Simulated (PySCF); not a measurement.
Gas-phase reaction: CH3SiH2 + C3H6 (cyclic) → H2CSiH2 + C3H7 (n-propyl)

Computed with PySCF and rigid-rotor harmonic-oscillator thermochemistry at 1 bar. † marks an energy on the PBE0/def2-TZVP geometry and frequencies; other levels use their own. CCSD(T) freezes the core. 6-31G* has spherical d functions here. Open shells (unrestricted): CH3SiH2 (multiplicity 2), C3H7 (n-propyl) (multiplicity 2); the rest are closed-shell singlets. B3LYP is the form with VWN-RPA correlation. No R ln 2 is added for the mirror-image form of C3H7 (n-propyl). CH3SiH2, H2CSiH2: computed as isolated molecules; such fragments, hydroxides, amides, oligomers or adducts are transient or little studied in the gas. CCSD(T) isn't extrapolated to the basis-set limit. The harmonic model lacks anharmonicity and excited electronic states, which grow with temperature; levels with a mode under 35 cm⁻¹ are left out. Internal rotation in CH3SiH2, C3H7 (n-propyl) is treated as a harmonic vibration of one conformer, which makes the entropy rough.

ΔH° and ΔS° at 298 K: B3LYP/6-31G* 99 kJ, 27 J/K; BLYP/def2-TZVP† 81 kJ, 28 J/K; CCSD(T)/def2-SVP† 100 kJ, 28 J/K; M06-2X/def2-TZVP† 123 kJ, 28 J/K.

**Question.** With the heat capacities included, give log10 K (1 bar) at 500, 600, 800, 1400, 1600 K from B3LYP/6-31G*, BLYP/def2-TZVP†, CCSD(T)/def2-SVP†, M06-2X/def2-TZVP†.

**Answer.** 
| T (K) | B3LYP/6-31G* | BLYP/def2-TZVP† | CCSD(T)/def2-SVP† | M06-2X/def2-TZVP† |
|---|---|---|---|---|
| 500 | -8.9 | -6.9 | -8.9 | -11.3 |
| 600 | -7.1 | -5.4 | -7.1 | -9.1 |
| 800 | -4.9 | -3.6 | -4.8 | -6.3 |
| 1400 | -1.9 | -1.2 | -1.9 | -2.8 |
| 1600 | -1.4 | -0.8 | -1.4 | -2.2 |
